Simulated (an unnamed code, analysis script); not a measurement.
## Energy of a turned moment in EuO

Aim: the energy that it costs to turn one moment of EuO against the others.

Main program and level: unnamed code; LDA with U = 6 eV on Eu f (ortho-atomic projectors), PAW set soft_1 (files made for PBE).

Most raw output is cut from this account.

## 1. The starting structure

It takes space group Fm-3m (No. 225, cubic). Conventional cell: a = 5.144 Å, b = 5.144 Å, c = 5.144 Å, α = 90.00°, β = 90.00°, γ = 90.00°. Nearest to Eu lie 6 O at 2.57 Å. Nearest to O lie 6 Eu at 2.57 Å. Farther neighbours and most contacts between anions are not listed.

Structure file:

```cif
data_structure
_symmetry_space_group_name_H-M 'Fm-3m'
_symmetry_Int_Tables_number 225
_cell_length_a 5.1439
_cell_length_b 5.1439
_cell_length_c 5.1439
_cell_angle_alpha 90.000
_cell_angle_beta 90.000
_cell_angle_gamma 90.000
_cell_volume 136.11
loop_
_atom_site_label
_atom_site_type_symbol
_atom_site_symmetry_multiplicity
_atom_site_Wyckoff_symbol
_atom_site_fract_x
_atom_site_fract_y
_atom_site_fract_z
_atom_site_occupancy
Eu1 Eu 4 a 0.00000 0.00000 0.00000 1
O1 O 4 b 0.00000 0.50000 0.00000 1
```

The cell of this run holds 4 atoms, 2 of them with a starting moment; values «a cell» refer to the cell of the run in question.

## 2. Collinear start 1: antiferro q=(0,1/2,1/2) +-

The order that a run ends on hangs on its start, so several orders are typed and the lowest is carried on. The program's own search can turn an unstable start over.

The input, input.yaml:

```yaml
crystal:
  lattice:
    - [0.0, 2.57195, 2.57195]
    - [5.1439, 0.0, 5.1439]
    - [5.1439, 2.57195, 2.57195]
  atoms:
    - { symbol: Eu, position: [0.0, 0.0, 0.0], spin: 7.0 }
    - { symbol: Eu, position: [0.0, 0.5, 0.0], spin: -7.0 }
    - { symbol: O, position: [0.5, 0.0, 0.5] }
    - { symbol: O, position: [0.5, 0.5, 0.5] }
magnetization:
  spin_polarized: true
kpoints:
  mp_grid: { grid: [6, 6, 6] }
hamiltonian:
  xc: lda
  hubbard:
    projectors: ortho-atomic
    sites: [{ species: Eu, l: f, u_eff: 6.0 }]
  pseudopotentials: { kind: paw, paw: { folder: soft_1 }, xc_functional: pbe }
scf:
  occupations: { method: fermi_dirac, width: 0.05 }
  max_iter: 120
  convergence: { dr2_threshold: 1.0e-08 }
output:
  write_density: true
  write_potential: true
  elf: true
  volumetric_format: npy
```

On the command line:

```
$ dft run input.yaml --threads 4 --pin off --max-ram 8192MiB --backend cpu --events-out ev --progress --plain --runs-dir out
```

It took 11 s on 4 threads of Arm Neoverse V1, shared host; peak memory 0.51 GiB.

It ends antiferromagnetic, with 6.73 μB on the largest site.

## 3. Collinear start 2: antiferro q=(0,0,1/2) +-

A self-consistent run from these starting moments shows which magnetic state they lead to.

This run holds the same structure in another cell (b 7.275 → 3.637 Å, c 6.300 → 7.275 Å, α 30.0 → 60.0°, β 54.7 → 60.0°).

input.yaml, the sections that differ from step 2:

```yaml
crystal:
  lattice:
    - [0.0, 2.57195, 2.57195]
    - [2.57195, 0.0, 2.57195]
    - [5.1439, 5.1439, 0.0]
  atoms:
    - { symbol: Eu, position: [0.0, 0.0, 0.0], spin: 7.0 }
    - { symbol: Eu, position: [0.0, 0.0, 0.5], spin: -7.0 }
    - { symbol: O, position: [0.5, 0.5, 0.25] }
    - { symbol: O, position: [0.5, 0.5, 0.75] }
kpoints:
  mp_grid: { grid: [6, 6, 3] }
# magnetization, hamiltonian, scf: as in step 2
# output: removed
```

It took 4.9 s on 4 threads; peak memory 0.41 GiB; 17 s of CPU time.

It ends antiferromagnetic, with 6.74 μB on the largest site.

## 4. Which start is lowest

```
               typed order  atoms        final state  energy (meV/atom)  largest moment (μB)
antiferro q=(0,1/2,1/2) +-      4  antiferromagnetic               0.49                 6.73
  antiferro q=(0,0,1/2) +-      4  antiferromagnetic               0.00                 6.74
```

The session goes on from the lowest state with moments found, typed antiferro q=(0,0,1/2) +-.

Spin moment in the atom's sphere by atom:

```
atom  spin moment in the atom's sphere (μB)
 Eu1                                   6.74
 Eu2                                  -6.74
  O3                                   0.00
  O4                                   0.00
```

Tables count atoms from 1; parts of the log count from 0.

## 5. The batch

A canted state is in general not stationary, so a lock holds the direction of each moment by a field that the run finds for itself, with a floor under its size so that it cannot collapse. One batch solves all states on one mesh, so that their energies can be subtracted.

The input counts atoms from 0. Atom 1 (Eu) is the turned one, and with it all its lattice images.

input.yaml, the sections that differ from step 3:

```yaml
crystal:
  lattice:
    - [0.0, 2.57195, 2.57195]
    - [2.57195, 0.0, 2.57195]
    - [5.1439, 5.1439, 0.0]
  atoms:
    - { symbol: Eu, position: [0.0, 0.0, 0.0], spin: 6.74, spin_axis: [0.0, 0.0, 1.0] }
    - { symbol: Eu, position: [0.0, 0.0, 0.5], spin: 6.74, spin_axis: [0.0, 0.0, -1.0] }
    - { symbol: O, position: [0.5, 0.5, 0.25] }
    - { symbol: O, position: [0.5, 0.5, 0.75] }
basis:
  ecutwfc: 420.0
magnetization:
  noncollinear: true
magnetic_configurations:
  lock: { kind: ray, floor_fraction: 0.25 }
  seed: rotate
  angular_fan:
    site: 1
    rotation_axis: [0, 1, 0]
    angles_deg: [0, 30, 60, 90, 135, 180]
checkpoint:
  read: start
# kpoints, hamiltonian, scf: as in step 3
```

It took 3.2 min on 4 threads; peak memory 0.89 GiB.

The batch gives an energy and a set of moments for each member that converges.

A side run below starts from the input of a single locked state, not from the batch.

## 6. Other settings

A test of how the program answers to a changed input.

input.yaml, the sections that differ from step 5:

```yaml
crystal:
  lattice:
    - [0.0, 2.57195, 2.57195]
    - [2.57195, 0.0, 2.57195]
    - [5.1439, 5.1439, 0.0]
  atoms:
    - { symbol: Eu, position: [0.0, 0.0, 0.0], spin: 6.74, spin_axis: [0, 0, 0] }
    - { symbol: Eu, position: [0.0, 0.0, 0.5], spin: 6.74, spin_axis: [0, 0, 0] }
    - { symbol: O, position: [0.5, 0.5, 0.25] }
    - { symbol: O, position: [0.5, 0.5, 0.75] }
scf:
  occupations: { method: fermi_dirac, width: 0.05 }
  max_iter: 60
  convergence: { dr2_threshold: 1.0e-08 }
magnetization:
  noncollinear: true
  spin_locking: { lock_directions: true }
# kpoints, hamiltonian, basis: as in step 5
# magnetic_configurations: removed
# checkpoint: removed
```

Run time: 0.03 s. Hardware: 4 threads; peak memory 0.033 GiB.

The run ended with an error.

The program's message: “Error: invalid value for `crystal.atoms`: atom 0 (Eu): spin_axis must be finite and non-zero; got [0.0, 0.0, 0.0]”

The change that led to it: crystal = "atoms' starts".

## 7. Reading the batch

All numbers here come from the batch. Energies are free energies plus the run's first-order correction to the targets, less the reference.

```
angle (°)  energy (meV a cell)  turned moment (μB)
        0                 0.00               6.739
       30                -2.56               6.739
       60                -9.57               6.741
       90               -19.18               6.744
      135               -33.02               6.747
      180               -38.86               6.749
```

A fit E(θ) = A (1 − cos θ) + B sin²θ to the 5 turned states whose moment kept its size within 15 % gives A = -19.4 meV and B = 0.228 meV, with an r.m.s. miss of 0.020 meV. A > 0 favours the reference's alignment.

## 8. Results

- energy at 180°: -38.9 meV a cell
- turned moment: 6.74 μB at 0°, 6.75 μB at 180°
- bilinear term A: -19.4 meV
- biquadratic term B: 0.228 meV

**Reading.** Turning by 180° lowers the energy by 38.9 meV, so the antiferromagnetic reference is not the lowest state. The turned moment keeps its size within 0.15 %. The biquadratic term is 1.2 % of the bilinear one, so a Heisenberg term alone does well. With two magnetic atoms a cell and E = −Σ J e·e over ordered pairs, the couplings of one atom to all images of the other sum to 9.71 meV. Spin–orbit coupling is switched off, and couplings of the turned atom to its own lattice images don't enter, since these turn with it.

[Logs and program files are shortened in this print: banners, set-up blocks, solver, clock and traceback lines can be left out without a mark of their own.]

[Logs are printed without paths, hosts, clocks, repeated set-up lines and the standing remarks that a program may print on its own settings, such as how far it seeks lower states.]

[Hosts, paths, dates, database ids (printed as entryN), source tags and the programs' standing remarks are cut or masked in the printed files.]
